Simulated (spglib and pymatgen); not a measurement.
```cif
data_K8O12Sn4
_chemical_formula_sum 'K8 Sn4 O12'
_space_group_name_H-M_alt 'Pnma'
_space_group_IT_number 62
_space_group_name_Hall '-P 2ac 2n'
_cell_length_a 5.76837
_cell_length_b 10.33660
_cell_length_c 7.03318
_cell_angle_alpha 90.000
_cell_angle_beta 90.000
_cell_angle_gamma 90.000
loop_
_atom_site_label
_atom_site_type_symbol
_atom_site_symmetry_multiplicity
_atom_site_Wyckoff_symbol
_atom_site_fract_x
_atom_site_fract_y
_atom_site_fract_z
_atom_site_occupancy
K1 K 8 d 0.23408 0.08757 0.88716 1
Sn1 Sn 4 c 0.26986 0.25000 0.34054 1
O1 O 8 d 0.00881 0.12033 0.27445 1
O2 O 4 c 0.15619 0.75000 0.10898 1
```

Decompose the zone-centre vibrations into irreducible representations and say which are IR or Raman active.

Point group mmm, 24 atoms in the primitive cell, 72 modes. Γ = 10Ag + 8B1g + 10B2g + 8B3g + 8Au + 10B1u + 8B2u + 10B3u. Acoustic: B1u + B2u + B3u. IR active: 9B1u + 7B2u + 9B3u. Raman active: 10Ag + 8B1g + 10B2g + 8B3g. Silent: 8Au. (Labels as in phonopy's character tables, standard setting.)

Coordinates from mp-17730 of the Materials Project (computed, not measured). Analysis: spglib and pymatgen, 0.01 Å.
